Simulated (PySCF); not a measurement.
C3H8O, charge -1, doublet, at the geometry of the source list (a state made from the parent by changing its charge; the spin is typed, not shown lowest) (in this run its highest filled SCF level lies above zero, so its values depend strongly on the basis, on diffuse functions most of all), with bond 10-3 at 1.6 times its length; DF-CAMB3LYP/pcseg-1 (PySCF).

The PySCF input:
```python
from pyscf import gto, scf, dft

mol = gto.M(
    atom='''
C    -1.077100    0.685900   -0.085300
C    -0.007300   -0.395100   -0.243900
C     1.376400    0.137500    0.109500
O    -0.259000   -1.496600    0.611100
H    -0.855000    1.529400   -0.732400
H    -1.103200    1.028800    0.946000
H    -2.059500    0.297200   -0.348900
H    -0.003800   -0.743100   -1.292200
H     1.383000    0.471700    1.142900
H     2.553680   -1.126980   -0.069380
H     1.638800    0.967000   -0.540300
H    -1.145400   -1.830100    0.435900
''',
    basis='pcseg-1',
    charge=-1,
    spin=1,
    verbose=4,
)

mf = dft.UKS(mol)
mf.xc = 'camb3lyp'
mf.conv_tol = 1e-6
mf = mf.density_fit(auxbasis='def2-universal-jkfit')
mf.kernel()
```

Task: What does PySCF print? Leave out banner, timings and long lists.

Result: 
```
PySCF version 2.14.0

[INPUT] verbose = 4
[INPUT] num. atoms = 12
[INPUT] num. electrons = 35
[INPUT] charge = -1
[INPUT] spin (= nelec alpha-beta = 2S) = 1
[INPUT] symmetry False subgroup None
[INPUT] Mole.unit = angstrom
[INPUT] Symbol           X                Y                Z      unit          X                Y                Z       unit  Magmom
[INPUT]  1 C     -1.077100000000   0.685900000000  -0.085300000000 AA   -2.035424008769   1.296163148839  -0.161193638425 Bohr   0.0
[INPUT]  2 C     -0.007300000000  -0.395100000000  -0.243900000000 AA   -0.013795000709  -0.746630791816  -0.460904201781 Bohr   0.0
[INPUT]  3 C      1.376400000000   0.137500000000   0.109500000000 AA    2.601019037851   0.259837342128   0.206925010640 Bohr   0.0
[INPUT]  4 O     -0.259000000000  -1.496600000000   0.611100000000 AA   -0.489439066262  -2.828164118024   1.154811634722 Bohr   0.0
[INPUT]  5 H     -0.855000000000   1.529400000000  -0.732400000000 AA   -1.615715836503   2.890147134910  -1.384035413631 Bohr   0.0
[INPUT]  6 H     -1.103200000000   1.028800000000   0.946000000000 AA   -2.084745860620   1.944150236953   1.787680913839 Bohr   0.0
[INPUT]  7 H     -2.059500000000   0.297200000000  -0.348900000000 AA   -3.891890953542   0.561626604221  -0.659325444861 Bohr   0.0
[INPUT]  8 H     -0.003800000000  -0.743100000000  -1.292200000000 AA   -0.007180959273  -1.404255483164  -2.441904098163 Bohr   0.0
[INPUT]  9 H      1.383000000000   0.471700000000   1.142900000000 AA    2.613491230273   0.891383812957   2.159767987765 Bohr   0.0
[INPUT] 10 H      2.553680000000  -1.126980000000  -0.069380000000 AA    4.825755809779  -2.129683547862  -0.131109198522 Bohr   0.0
[INPUT] 11 H      1.638800000000   0.967000000000  -0.540300000000 AA    3.096883172937   1.827365162454  -1.021019025103 Bohr   0.0
[INPUT] 12 H     -1.145400000000  -1.830100000000   0.435900000000 AA   -2.164492303077  -3.458387780567   0.823731617698 Bohr   0.0

nuclear repulsion = 133.151029050469
number of shells = 28
number of NR pGTOs = 156
number of NR cGTOs = 96
basis = pcseg-1
ecp = {}

******** <class 'pyscf.df.df_jk.DFUKS'> ********
method = DFUKS
initial guess = minao
damping factor = 0
level_shift factor = 0
DIIS = <class 'pyscf.scf.diis.CDIIS'>
diis_start_cycle = 1
diis_space = 8
diis_damp = 0
SCF conv_tol = 1e-06
SCF conv_tol_grad = None
SCF max_cycles = 50
direct_scf = False
number electrons alpha = 18  beta = 17
XC library pyscf.dft.libxc version 7.1.2
    S. Lehtola, C. Steigemann, M. J. T. Oliveira, and M. A. L. Marques,  SoftwareX 7, 1–5 (2018)
XC functionals = camb3lyp
    T. Yanai, D. P. Tew, and N. C. Handy,  Chem. Phys. Lett. 393, 51 (2004)
radial grids:
    Treutler-Ahlrichs [JCP 102, 346 (1995); DOI:10.1063/1.469408] (M4) radial grids

becke partition: Becke, JCP 88, 2547 (1988); DOI:10.1063/1.454033
pruning grids: <function nwchem_prune>
grids dens level: 3
symmetrized grids: False
atomic radii adjust function: <function treutler_atomic_radii_adjust>
small_rho_cutoff = 0
Set gradient conv threshold to 0.001
tot grids = 134904
******** <class 'pyscf.df.df.DF'> ********
auxbasis = def2-universal-jkfit
Create RSH-DF object <pyscf.df.df.DF object> for omega=0.33
******** <class 'pyscf.df.df.DF'> ********
auxbasis = auxmol.basis = def2-universal-jkfit
init E= -194.271719343189

cycle= 1 E= -193.953805811006  delta_E= 0.318  |g|= 0.49  |ddm|= 2.55
cycle= 2 E= -193.931025378581  delta_E= 0.0228  |g|= 0.582  |ddm|= 2.31
cycle= 3 E= -194.070439935824  delta_E= -0.139  |g|= 0.0436  |ddm|= 1.25
cycle= 4 E= -194.071275307812  delta_E= -0.000835  |g|= 0.0176  |ddm|= 0.0901
cycle= 5 E= -194.071454969352  delta_E= -0.00018  |g|= 0.00462  |ddm|= 0.0508
cycle= 6 E= -194.071476164008  delta_E= -2.12e-05  |g|= 0.00155  |ddm|= 0.0284
cycle= 7 E= -194.071480086478  delta_E= -3.92e-06  |g|= 0.000852  |ddm|= 0.0159
cycle= 8 E= -194.07148124915  delta_E= -1.16e-06  |g|= 0.000281  |ddm|= 0.0105
cycle= 9 E= -194.071481445013  delta_E= -1.96e-07  |g|= 6.78e-05  |ddm|= 0.00507
Extra cycle  E= -194.07148145761  delta_E= -1.26e-08  |g|= 4.47e-05  |ddm|= 0.000936
converged SCF energy = -194.07148145761  <S^2> = 0.75407482  2S+1 = 2.0040707
```
